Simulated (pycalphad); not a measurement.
Source of the numbers: pycalphad with the COST 507 light-alloy database (1999); pressure 1 atm. No gas phase is included, though pure Al would boil below 2777 °C. The database dates from 1999; later assessments differ in places, in temperatures and in the compounds included. Kinetics are ignored, which matters at the lower temperatures.

Molar enthalpy of Al-30.9W (at.%) in equilibrium (SER reference):

```json
[
 {"T (°C)": "2777", "H (kJ/mol)": "94.58", "phases": "LIQUID"},
 {"T (°C)": "2577", "H (kJ/mol)": "87.65", "phases": "LIQUID"},
 {"T (°C)": "2377", "H (kJ/mol)": "80.87", "phases": "LIQUID"},
 {"T (°C)": "2277", "H (kJ/mol)": "77.53", "phases": "LIQUID"},
 {"T (°C)": "2177", "H (kJ/mol)": "74.22", "phases": "LIQUID"},
 {"T (°C)": "1977", "H (kJ/mol)": "67.06", "phases": "LIQUID + BCC_A2"},
 {"T (°C)": "1777", "H (kJ/mol)": "60.16", "phases": "LIQUID + BCC_A2"},
 {"T (°C)": "1577", "H (kJ/mol)": "51.40", "phases": "AL2W + LIQUID"},
 {"T (°C)": "1377", "H (kJ/mol)": "43.52", "phases": "AL7W3 + AL2W"},
 {"T (°C)": "1277", "H (kJ/mol)": "26.92", "phases": "AL4W + BCC_A2"},
 {"T (°C)": "1177", "H (kJ/mol)": "23.79", "phases": "AL4W + BCC_A2"},
 {"T (°C)": "977", "H (kJ/mol)": "17.58", "phases": "AL4W + BCC_A2"},
 {"T (°C)": "777", "H (kJ/mol)": "11.40", "phases": "AL4W + BCC_A2"},
 {"T (°C)": "577", "H (kJ/mol)": "5.14", "phases": "AL4W + BCC_A2"},
 {"T (°C)": "377", "H (kJ/mol)": "-0.67", "phases": "AL4W + BCC_A2"}
]
```

Cooling from 2177 °C to 1377 °C, across the freezing range, releases 30.7 kJ/mol, or 407 J/g. The slope is 33 J/(mol K) in the liquid and 166 J/(mol K) just below the solidus, where it includes any heat of precipitation. Liquidus 2167 °C, solidus 1434 °C. Changes were sought between steps of 100 K, so a narrower field can be missed.

Database names, with the compositions (at.%) that they take in these runs: AL2W: Al 67 W 33; AL7W3: Al 70 W 30; AL4W: Al 80 W 20. BCC_A2 is bcc.
